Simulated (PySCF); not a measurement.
# A small calculation by hand: chemical shift, span and skew from a shielding tensor

p-xylylene (C8H8), SMILES c1c(=C)ccc(=C)c1. Atoms are numbered in the order given.

```xyz
16

C      0.0000     0.0000    -2.8056
C      0.0000     0.0000    -1.4492
C      0.0000     1.2405    -0.6758
C      0.0000     1.2405     0.6758
C      0.0000     0.0000     1.4492
C      0.0000     0.0000     2.8056
C      0.0000    -1.2405     0.6758
C      0.0000    -1.2405    -0.6758
H      0.0000     0.9341    -3.3725
H      0.0000    -0.9341    -3.3725
H      0.0000     2.1844    -1.2276
H      0.0000     2.1844     1.2276
H      0.0000    -0.9341     3.3725
H      0.0000     0.9341     3.3725
H      0.0000    -2.1844     1.2276
H      0.0000    -2.1844    -1.2276
```

Geometry optimised at B3LYP-D3(BJ)/def2-SVP.

GIAO shieldings from PBE0/pcSseg-1 in PySCF, non-relativistic, no solvent. The symmetric part of the tensor of C3 has the principal values -55.9, 52.1, 147.5 ppm. The same nucleus in TMS has σ = 186.3 ppm at this level (PySCF, at its B3LYP-D3(BJ)/def2-TZVP geometry).

**Question.** Work out the isotropic shielding, the ¹³C shift against TMS, the span and the skew.

**Answer.** 
σ(iso) = (σ11 + σ22 + σ33)/3 = 47.9 ppm. δ = σ(ref) − σ(iso) = 186.3 − (47.9) = 138.4 ppm.
Span Ω = σ33 − σ11 = 203.4 ppm. Skew κ = 3(σ(iso) − σ22)/Ω = -0.06. Tumbling in solution averages the tensor to δ; in a static solid the shielding alone would spread this spin-1/2 line over Ω.
